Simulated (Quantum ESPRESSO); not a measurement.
# GdLuAl4: parallel moments in the primitive cell, part 2 of 2

Aim: the moments that GdLuAl4 holds when they start parallel.

Quantum ESPRESSO 7.5; PBE; plane waves with SSSP 1.3 efficiency PBE potentials, no spin-orbit coupling.

So far, absolute magnetization (μB): step 2 (start 1: ferro +) 7.61.

## Step 3: Run 2 (no spin polarisation)

pw.py

```python
from ase import Atoms
from ase.calculators.espresso import Espresso, EspressoProfile

atoms = Atoms(['Gd', 'Lu', 'Al', 'Al', 'Al', 'Al'],
    cell=[[0.0, 3.914336, 3.914336],
         [3.914336, 0.0, 3.914336],
         [3.914336, 3.914336, 0.0]],
    scaled_positions=[[0.75, 0.75, 0.75],
         [0.0, 0.0, 0.0],
         [0.37496133, 0.37496133, 0.37496133],
         [0.875116, 0.37496133, 0.37496133],
         [0.37496133, 0.37496133, 0.875116],
         [0.37496133, 0.875116, 0.37496133]],
    pbc=True)
input_data = {
    'control': {'calculation': 'scf', 'prefix': 'pwscf', 'outdir': './tmp', 'disk_io': 'nowf', 'tprnfor': True, 'tstress': True},
    'system': {'ecutwfc': 50.0, 'ecutrho': 400.0, 'nbnd': 38, 'occupations': 'smearing', 'smearing': 'fd', 'degauss': 0.00734986},
    'electrons': {'conv_thr': 1.2e-08, 'electron_maxstep': 150, 'mixing_beta': 0.3, 'startingwfc': 'random', 'mixing_mode': 'local-TF'},
}
atoms.calc = Espresso(
    profile=EspressoProfile(command='mpirun -n 2 pw.x -nk 2', pseudo_dir='pseudo'),
    pseudopotentials={'Lu': 'Lu.paw.z_25.atompaw.wentzcovitch.v1.2.upf', 'Al': 'Al.pbe-n-kjpaw_psl.1.0.0.UPF', 'Gd': 'Gd.paw.z_18.atompaw.wentzcovitch.v1.2.upf'},
    input_data=input_data,
    kpts=(6, 6, 6),
    koffset=(0, 0, 0))
energy = atoms.get_potential_energy(force_consistent=True)
print(f'free energy: {energy:.6f} eV')
```

espresso.pwi

```
&CONTROL
   calculation      = 'scf'
   tstress          = .true.
   tprnfor          = .true.
   outdir           = './tmp'
   prefix           = 'pwscf'
   disk_io          = 'nowf'
   pseudo_dir       = 'pseudo'
/
&SYSTEM
   nbnd             = 38
   ecutwfc          = 50.0
   ecutrho          = 400.0
   occupations      = 'smearing'
   degauss          = 0.00734986
   smearing         = 'fd'
   ntyp             = 3
   nat              = 6
   ibrav            = 0
/
&ELECTRONS
   electron_maxstep = 150
   conv_thr         = 1.2e-08
   mixing_mode      = 'local-TF'
   mixing_beta      = 0.3
   startingwfc      = 'random'
/
&IONS
/
&CELL
/
&FCP
/
&RISM
/
ATOMIC_SPECIES
Gd 157.25 Gd.paw.z_18.atompaw.wentzcovitch.v1.2.upf
Lu 174.9668 Lu.paw.z_25.atompaw.wentzcovitch.v1.2.upf
Al 26.9815385 Al.pbe-n-kjpaw_psl.1.0.0.UPF

K_POINTS automatic
6 6 6  0 0 0

CELL_PARAMETERS angstrom
0.00000000000000 3.91433600000000 3.91433600000000
3.91433600000000 0.00000000000000 3.91433600000000
3.91433600000000 3.91433600000000 0.00000000000000

ATOMIC_POSITIONS angstrom
Gd 5.8715040000 5.8715040000 5.8715040000  
Lu 0.0000000000 0.0000000000 0.0000000000  
Al 2.9354492653 2.9354492653 2.9354492653  
Al 2.9354492653 4.8932226956 4.8932226956  
Al 4.8932226956 4.8932226956 2.9354492653  
Al 4.8932226956 2.9354492653 4.8932226956
```

Run with:

```console
$ OMP_NUM_THREADS=1 python3 pw.py > pw.log
```

What it wrote:

```text
[banner, memory and clock lines left out]
free energy: -26148.436322 eV

--- espresso.pwo ---
Program PWSCF v.7.5 starts

Warning: card &CELL ignored
Warning: card &FCP ignored
Warning: card &RISM ignored

     file Gd.paw.z_18.atompaw.wentzcovitch.v1.2.upf: wavefunction(s)  6S 0P 5D 0D 4F 0F renormalized
     file Lu.paw.z_25.atompaw.wentzcovitch.v1.2.upf: wavefunction(s)  6S 0P 5D 0D 0F renormalized
     file Al.pbe-n-kjpaw_psl.1.0.0.UPF: wavefunction(s)  3S 3P renormalized
     Message from routine setup:
     using ibrav=0 with symmetry is DISCOURAGED, use correct ibrav instead

     bravais-lattice index     =            0
     lattice parameter (alat)  =      10.4610  a.u.
     unit-cell volume          =     809.4703 (a.u.)^3
     number of atoms/cell      =            6
     number of atomic types    =            3
     number of electrons       =        55.00
     number of Kohn-Sham states=           38
     kinetic-energy cutoff     =      50.0000  Ry
     charge density cutoff     =     400.0000  Ry
     scf convergence threshold =      1.2E-08
     mixing beta               =       0.3000
     number of iterations used =            8  local-TF  mixing
     Exchange-correlation= SLA  PW   PBX  PBC
                           (   1   4   3   4   0   0   0)

     celldm(1)=  10.460970  celldm(2)=   0.000000  celldm(3)=   0.000000
     celldm(4)=   0.000000  celldm(5)=   0.000000  celldm(6)=   0.000000

     crystal axes: (cart. coord. in units of alat)
               a(1) = (   0.000000   0.707107   0.707107 )
               a(2) = (   0.707107   0.000000   0.707107 )
               a(3) = (   0.707107   0.707107   0.000000 )

     reciprocal axes: (cart. coord. in units 2 pi/alat)
               b(1) = ( -0.707107  0.707107  0.707107 )
               b(2) = (  0.707107 -0.707107  0.707107 )
               b(3) = (  0.707107  0.707107 -0.707107 )

     PseudoPot. # 1 for Gd read from file:
     Gd.paw.z_18.atompaw.wentzcovitch.v1.2.upf
     Pseudo is Projector augmented-wave + core cor, Zval = 18.0

     PseudoPot. # 2 for Lu read from file:
     Lu.paw.z_25.atompaw.wentzcovitch.v1.2.upf
     Pseudo is Projector augmented-wave + core cor, Zval = 25.0

     PseudoPot. # 3 for Al read from file:
     Al.pbe-n-kjpaw_psl.1.0.0.UPF
     Pseudo is Projector augmented-wave + core cor, Zval =  3.0

     atomic species   valence    mass     pseudopotential
     Gd               18.00   157.25000     Gd( 1.00)
     Lu               25.00   174.96680     Lu( 1.00)
     Al                3.00    26.98154     Al( 1.00)

     24 Sym. Ops. (no inversion) found

   Cartesian axes

     site n.     atom                  positions (alat units)
         1        Gd     tau(   1) = (   1.0606602   1.0606602   1.0606602  )
         2        Lu     tau(   2) = (   0.0000000   0.0000000   0.0000000  )
         3        Al     tau(   3) = (   0.5302754   0.5302754   0.5302754  )
         4        Al     tau(   4) = (   0.5302754   0.8839382   0.8839382  )
         5        Al     tau(   5) = (   0.8839382   0.8839382   0.5302754  )
         6        Al     tau(   6) = (   0.8839382   0.5302754   0.8839382  )

     number of k points=    16  Fermi-Dirac smearing, width (Ry)=  0.0073
                       cart. coord. in units 2pi/alat
        k(    1) = (   0.0000000   0.0000000   0.0000000), wk =   0.0092593
        k(    2) = (   0.1178511   0.1178511  -0.1178511), wk =   0.0740741
        k(    3) = (   0.2357023   0.2357023  -0.2357023), wk =   0.0740741
        k(    4) = (  -0.3535534  -0.3535534   0.3535534), wk =   0.0370370
        k(    5) = (   0.2357023   0.0000000  -0.0000000), wk =   0.0555556
        [... 11 further k-points ...]

     Dense  grid:   109267 G-vectors     FFT dimensions: (  72,  72,  72)

     Smooth grid:    38781 G-vectors     FFT dimensions: (  48,  48,  48)

     Initial potential from superposition of free atoms

     starting charge      54.9819, renormalised to      55.0000
     Starting wfcs are random
     Checking if some PAW data can be deallocated...

     Self-consistent Calculation

     iteration #  1     ecut=    50.00 Ry     beta= 0.30
     Davidson diagonalization with overlap
     ethr =  1.00E-02,  avg # of iterations = 10.7

     total energy              =   -1915.85112339 Ry
     estimated scf accuracy    <      19.36743541 Ry

     iteration #  2     ecut=    50.00 Ry     beta= 0.30
     Davidson diagonalization with overlap
     ethr =  1.00E-02,  avg # of iterations =  7.8

     total energy              =   -1923.40459447 Ry
     estimated scf accuracy    <      37.80921971 Ry

     [... further iterations left out ...]

     iteration # 42     ecut=    50.00 Ry     beta= 0.30
     Davidson diagonalization with overlap
     ethr =  2.29E-10,  avg # of iterations =  1.1

     total energy              =   -1921.87478973 Ry
     estimated scf accuracy    <       0.00000003 Ry

     iteration # 43     ecut=    50.00 Ry     beta= 0.30
     Davidson diagonalization with overlap
     ethr =  5.83E-11,  avg # of iterations =  2.0

     End of self-consistent calculation

     [... lines left out ...]
     the Fermi energy is    10.9836 ev

!    total energy              =   -1921.87478973 Ry
     total all-electron energy =     -3706.445916 Ry
     estimated scf accuracy    <          6.4E-09 Ry
     smearing contrib. (-TS)   =      -0.06805802 Ry
     internal energy E=F+TS    =   -1921.80673171 Ry

     The total energy is F=E-TS. E is the sum of the following terms:
     one-electron contribution =    -651.58472746 Ry
     hartree contribution      =     318.08243700 Ry
     xc contribution           =     -74.57792871 Ry
     ewald contribution        =    -416.47069126 Ry
     one-center paw contrib.   =   -1097.25582130 Ry

     convergence has been achieved in  43 iterations

     Forces acting on atoms (cartesian axes, Ry/au):

     atom    1 type  1   force =    -0.00000000   -0.00000000    0.00000000
     atom    2 type  2   force =    -0.00000000   -0.00000000    0.00000000
     atom    3 type  3   force =     0.00094173    0.00094173    0.00094173
     atom    4 type  3   force =     0.00094173   -0.00094173   -0.00094173
     atom    5 type  3   force =    -0.00094173   -0.00094173    0.00094173
     atom    6 type  3   force =    -0.00094173    0.00094173   -0.00094173

     Total force =     0.003262     Total SCF correction =     0.000002

     Computing stress (Cartesian axis) and pressure

          total   stress  (Ry/bohr**3)                   (kbar)     P=       -0.17
  -0.00000117   0.00000000   0.00000000           -0.17        0.00        0.00
   0.00000000  -0.00000117  -0.00000000            0.00       -0.17       -0.00
   0.00000000  -0.00000000  -0.00000117            0.00       -0.00       -0.17
```

The job ended after 5.7 min (2 MPI ranks of AMD EPYC 7R43, shared host; peak memory 1.4 GiB).

This step gave:

```
smearing term TS : 0.9260 eV
pressure         : -0.0172 GPa
final state      : non-magnetic (no spin polarisation)
```

## Step 4: What a mistake does

As a test, an input with a fault in it is run.

pw.in

```
&CONTROL
  calculation = 'scf'
  prefix = 'pwscf'
  outdir = './tmp'
  pseudo_dir = './pseudo'
  disk_io = 'nowf'
  tprnfor = .true.
  tstress = .true.
/
&SYSTEM
  ibrav = 0
  nat = 6
  ntyp = 3
  ecutwfc = 50
  ecutrho = 400
  nbnd = 41
  occupations = 'smearing'
  smearing = 'fd'
  degauss = 0.00734986
  nspin = 2
  starting_magnetization(1) = 0.3889
  starting_magnetization(2) = 0
  starting_magnetization(3) = 0
/
&ELECTRONS
  conv_thr = 1.2d-08
  electron_maxstep = 4
  mixing_beta = 0.3
  startingwfc = 'random'
  mixing_mode = 'local-TF'
/
ATOMIC_SPECIES
Gd    157.2500 Gd.paw.z_18.atompaw.wentzcovitch.v1.2.upf
Lu    174.9668 Lu.paw.z_25.atompaw.wentzcovitch.v1.2.upf
Al     26.9815 Al.pbe-n-kjpaw_psl.1.0.0.UPF
CELL_PARAMETERS angstrom
   0.0000000000    3.9143360000    3.9143360000
   3.9143360000    0.0000000000    3.9143360000
   3.9143360000    3.9143360000    0.0000000000
ATOMIC_POSITIONS crystal
Gd      0.7500000000    0.7500000000    0.7500000000
Lu      0.0000000000    0.0000000000    0.0000000000
Al      0.3749613300    0.3749613300    0.3749613300
Al      0.8751160000    0.3749613300    0.3749613300
Al      0.3749613300    0.3749613300    0.8751160000
Al      0.3749613300    0.8751160000    0.3749613300
K_POINTS automatic
6 6 6 0 0 0
```

Run with:

```console
$ OMP_NUM_THREADS=1 mpirun -n 2 pw.x -nk 2 -in pw.in > pw.out
```

What it wrote:

```text
     [... lines left out ...]
Program PWSCF v.7.5 starts
     [... lines left out ...]
     number of atoms/cell      =            6
     [... lines left out ...]
     number of electrons       =        55.00
     number of Kohn-Sham states=           41
     kinetic-energy cutoff     =      50.0000  Ry
     charge density cutoff     =     400.0000  Ry
     scf convergence threshold =      1.2E-08
     [... lines left out ...]
     24 Sym. Ops. (no inversion) found
     [... lines left out ...]
     number of k points=    16  Fermi-Dirac smearing, width (Ry)=  0.0073
     [... lines left out ...]
     iteration #  4     ecut=    50.00 Ry     beta= 0.30
     [... lines left out ...]
     estimated scf accuracy    <       0.27959409 Ry
     total magnetization       =     7.54 Bohr mag/cell
     absolute magnetization    =     7.72 Bohr mag/cell
     [... lines left out ...]
     convergence NOT achieved after   4 iterations: stopping
[key lines of the parts left out:]
total energy              =   -1922.37173848 Ry
```

The job ended after 66 s (2 MPI ranks; peak memory 1.3 GiB).

Residual by cycle:

cycle, log10 residual and a bar from the least value:
```
        1        1.7 #################
        2        2.6 ##############################
        3        0.7 #
        4        0.6
```

No converged result was reached; the numbers in the log don't describe the system.

After 4 cycles the residual stands at 3.8. The cap of 4 cycles in the input ended the loop.

The fault put into the input: too few SCF iterations.

## Step 5: Energies of the orders

An order is kept where moments of 0.15 μB or more survive with the typed signs; meshes match where a doubled cell samples the same k points as the first cell.

Orders:

| start | final state | typed order kept | energy over the lowest (meV a seeded atom) | largest site moment (μB) | net moment (μB a cell of the first run) | mesh matched | CPU time (s) |
| --- | --- | --- | --- | --- | --- | --- | --- |
| ferro + | ferromagnetic | yes | 0 | 7.134 | 7.416 | yes | 588.1 |
| no spin polarisation | non-magnetic | - | 7149 | 0 | 0 | yes | 683.1 |

## Step 6: Outcome

```json
{
  "state found": "ferromagnetic (from ferro +)",
  "largest site moment": "7.13 μB",
  "state without moments": "7149 meV a seeded atom higher"
}
```

**Reading.** No opposed start was run, so this says nothing of the order that the crystal takes. The 4f shell is half filled, so the spin-only picture is fair. Without a U the 4f states are treated as itinerant, which they seldom are. Energies are free energies at an electronic temperature of 1160 K, which lowers moments and differences where the moments are itinerant.

[Logs and program files are shortened in this print: banners, set-up blocks, solver, clock and traceback lines can be left out without a mark of their own.]

[Logs are printed without paths, hosts, clocks, repeated set-up lines and the standing remarks that a program may print on its own settings, such as how far it seeks lower states.]

[Hosts, paths, dates, database ids (printed as entryN), source tags and the programs' standing remarks are cut or masked in the printed files.]

[Where a cell is said to come from a database of computed structures, the database is the Materials Project.]
